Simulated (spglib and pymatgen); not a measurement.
```cif
data_Al2Ni4Y4
_chemical_formula_sum 'Y4 Al2 Ni4'
_space_group_name_H-M_alt 'Immm'
_space_group_IT_number 71
_space_group_name_Hall '-I 2 2'
_cell_length_a 4.16943
_cell_length_b 5.37876
_cell_length_c 8.31648
_cell_angle_alpha 90.000
_cell_angle_beta 90.000
_cell_angle_gamma 90.000
loop_
_atom_site_label
_atom_site_type_symbol
_atom_site_symmetry_multiplicity
_atom_site_Wyckoff_symbol
_atom_site_fract_x
_atom_site_fract_y
_atom_site_fract_z
_atom_site_occupancy
Y1 Y 4 j 0.00000 0.50000 0.20321 1
Al1 Al 2 a 0.00000 0.00000 0.00000 1
Ni1 Ni 4 h 0.00000 0.23212 0.50000 1
```

**Question.** Compute the powder pattern for neutron radiation (λ = 1.5401 Å).

**Answer.** Simulated powder pattern, neutron, λ = 1.5401 Å (kinematic, ideal powder, no thermal factors, coherent scattering alone; the 30 strongest lines at most, above 1 %, up to 2θ = 90°):

| 2θ (°) | d (Å) | I/Imax (%) | hkl |
|---|---|---|---|
| 21.34 | 4.158 | 14 | (002) |
| 23.85 | 3.727 | 28 | (101) |
| 27.03 | 3.295 | 13 | (110) |
| 34.69 | 2.583 | 61 | (112) |
| 36.42 | 2.464 | 14 | (013) |
| 38.97 | 2.308 | 60 | (103) |
| 39.88 | 2.258 | 59 | (022) |
| 41.35 | 2.181 | 100 | (121) |
| 43.35 | 2.085 | 46 | (200) |
| 43.48 | 2.079 | 26 | (004) |
| 52.16 | 1.752 | 11 | (123) |
| 55.75 | 1.647 | 14 | (130) |
| 57.87 | 1.592 | 12 | (213) |
| 60.36 | 1.532 | 59 | (222) |
| 61.53 | 1.505 | 16 | (033) |
| 63.08 | 1.472 | 29 | (204) |
| 67.50 | 1.386 | 11 | (006) |
| 69.87 | 1.345 | 19 | (040) |
| 70.18 | 1.340 | 83 | (125) |
| 73.95 | 1.280 | 18 | (312) |
| 75.08 | 1.264 | 10 | (215) |
| 76.60 | 1.242 | 21 | (303) |
| 78.18 | 1.221 | 38 | (321) |
| 78.24 | 1.221 | 24 | (233) |
| 83.02 | 1.162 | 33 | (143) |
| 83.69 | 1.154 | 16 | (206) |
| 84.75 | 1.143 | 21 | (107) |
| 85.91 | 1.130 | 31 | (240) |
| 86.00 | 1.129 | 17 | (044) |
| 89.02 | 1.098 | 7.5 | (330) |

The structure is the DFT-relaxed one (GGA, GGA+U or r2SCAN) of Materials Project entry mp-604516. Analysis: spglib and pymatgen, 0.01 Å.
